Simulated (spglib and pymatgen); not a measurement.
```cif
data_PtV
_chemical_formula_sum 'V1 Pt1'
_space_group_name_H-M_alt 'P4/mmm'
_space_group_IT_number 123
_space_group_name_Hall '-P 4 2'
_cell_length_a 2.68627
_cell_length_b 2.68627
_cell_length_c 3.89258
_cell_angle_alpha 90.000
_cell_angle_beta 90.000
_cell_angle_gamma 90.000
loop_
_atom_site_label
_atom_site_type_symbol
_atom_site_symmetry_multiplicity
_atom_site_Wyckoff_symbol
_atom_site_fract_x
_atom_site_fract_y
_atom_site_fract_z
_atom_site_occupancy
V1 V 1 d 0.50000 0.50000 0.50000 1
Pt1 Pt 1 a 0.00000 0.00000 0.00000 1
```

Question: What layers does a cut along (101) meet, and what is the surface unit cell?

Answer: Surface mesh 2.686 Å × 4.730 Å, angle 90.0°, area 12.70 Å². The stacking repeats (up to a lateral shift) every 2.211 Å. Layers (atoms within 0.1 Å grouped), per mesh:

```tsv
layer	height (Å)	atoms	gap to next (Å)
1	0.00	Pt V	2.21
```

The structure is the DFT-relaxed one (GGA, GGA+U or r2SCAN) of Materials Project entry mp-2678. Worked out with spglib and pymatgen to 0.01 Å.
